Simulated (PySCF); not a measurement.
Gas-phase reaction: BF₂OH = BHF₂ + O

Energies from PySCF (xtb for GFN2), thermal terms from the rigid-rotor harmonic-oscillator model, ideal gas at 1 bar. † marks an energy on the PBE0/def2-TZVP geometry and frequencies; other levels use their own. MP2 freezes the core. Open shells (unrestricted): O (multiplicity 3); the rest are closed-shell singlets. GFN2 has no spin-polarisation term. Spin-orbit splitting is ignored; it lowers the true energy and changes the entropy of O. BF₂OH: computed as isolated molecules; such fragments, hydroxides, amides, oligomers or adducts are transient or little studied in the gas. MP2 isn't extrapolated to the basis-set limit.

MP2/def2-SVP† gives ΔH°(298 K) = 602 kJ.

**Question.** What do r2SCAN/def2-TZVP†, PBE/def2-SVP, GFN2-xTB give?

**Answer.** r2SCAN/def2-TZVP†: 606 kJ; PBE/def2-SVP: 636 kJ; GFN2-xTB: 897 kJ. For scale, ΔH°(298 K) is 602 kJ at this level, 604 kJ at ωB97M-V/def2-TZVP†, and runs from 369 to 897 kJ over the 20 levels computed.
